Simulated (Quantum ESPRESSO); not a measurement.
## ZrO₂ (P4₂/nmc) under strain

```xyz
6
Lattice="3.6002 0.0000 0.0000 0.0000 3.6002 0.0000 0.0000 0.0000 5.2252" Properties=species:S:1:pos:R:3 pbc="T T T"
Zr     0.0000     0.0000     0.0000
Zr     1.8001     1.8001     2.6126
O      0.0000     1.8001     1.5811
O      0.0000     1.8001     4.1937
O      1.8001     0.0000     1.0315
O      1.8001     0.0000     3.6440
```
The cell was made here from a computed Materials Project entry: atoms relaxed in the unchanged cell (PBE without dispersion, pw.x of a modified build of Quantum ESPRESSO, symmetry kept). The parent is ZrO2 in P4₂/nmc. Stability against distortions was not tested. The run has no spin polarisation.

The last row's change in full: strained by +2 % along the unique axis and by -1 % across it, atoms relaxed (PBE, pw.x of Quantum ESPRESSO); the other rows go along the same path.

Method: field gradients by the PAW reconstruction of the field gradient on a scalar-relativistic PBE ground state (Quantum ESPRESSO, JTH datasets), 22.5 Ha, k-mesh 6×6×5 through Γ. Values are those of the named site's first atom. Cores are frozen. Against all-electron runs on small test molecules, this scheme's |Vzz| missed by −2 to +6 % on O. Zr had no test against all-electron runs.

Unchanged cell: Vzz Zr (a.u.) = 0.588.

**Question.** How do these values move along the path (axial strain (%): -2, +2)?

**Answer.** 
```csv
axial strain (%),Vzz Zr (a.u.)
-2,0.614
0,0.588
+2,0.569
```
